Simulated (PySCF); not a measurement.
Gas-phase reaction: 2 GeH3Cl + Cl2 ⇌ 2 GeCl2 + 3 H2

Energies from PySCF, thermal terms from the rigid-rotor harmonic-oscillator model, ideal gas at 1 bar. † marks an energy on the PBE0/def2-TZVP geometry and frequencies; other levels use their own. 6-31G* has spherical d functions here. All species are closed-shell singlets. B3LYP is the form with VWN-RPA correlation. Ge: all electrons, no relativistic terms. The harmonic model lacks anharmonicity and excited electronic states, which grow with temperature; levels with a mode under 35 cm⁻¹ are left out.

ΔH° and ΔS° at 298 K: B3LYP/6-31G* -256 kJ, 232 J/K; B3LYP/def2-TZVP† -233 kJ, 232 J/K; HF/6-31G* -165 kJ, 232 J/K; PBE/def2-SVP -215 kJ, 233 J/K; PBE0/def2-QZVP† -179 kJ, 232 J/K.

**Question.** With the heat capacities included, give log10 K (1 bar) at 500, 600, 1200, 2000, 2500 K from B3LYP/6-31G*, B3LYP/def2-TZVP†, HF/6-31G*, PBE/def2-SVP, PBE0/def2-QZVP†.

**Answer.** 
```csv
T (K),B3LYP/6-31G*,B3LYP/def2-TZVP†,HF/6-31G*,PBE/def2-SVP,PBE0/def2-QZVP†
500,39.1,36.7,29.6,34.9,31.0
600,34.8,32.8,26.9,31.3,28.0
1200,24.0,23.0,20.2,22.2,20.6
2000,19.5,18.9,17.3,18.4,17.5
2500,18.0,17.6,16.4,17.1,16.4
```
